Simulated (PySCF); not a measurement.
Gas-phase reaction: GeCl3 + 2 ClF ⇌ GeF2 + 5 Cl

Computed with PySCF (xtb for GFN2) and rigid-rotor harmonic-oscillator thermochemistry at 1 bar. † marks an energy on the PBE0/def2-TZVP geometry and frequencies; other levels use their own. CCSD(T) freezes the core. Open shells (unrestricted): GeCl3 (multiplicity 2), Cl (multiplicity 2); the rest are closed-shell singlets. GFN2 has no spin-polarisation term. Spin-orbit splitting is ignored; it lowers the true energy and changes the entropy of Cl. Ge: all electrons, no relativistic terms. GeCl3: computed as isolated molecules; such fragments, hydroxides, amides, oligomers or adducts are transient or little studied in the gas. CCSD(T) isn't extrapolated to the basis-set limit.

ωB97M-V/def2-TZVP† gives ΔH°(298 K) = 466 kJ.

**Question.** What do CCSD(T)/def2-SVP†, r2SCAN/def2-TZVP†, GFN2-xTB give?

**Answer.** CCSD(T)/def2-SVP†: 291 kJ; r2SCAN/def2-TZVP†: 480 kJ; GFN2-xTB: 523 kJ. For scale, ΔH°(298 K) is 466 kJ at this level, 453 kJ at ωB97X-V/def2-TZVP†, and runs from 1 to 715 kJ over the 19 levels computed.
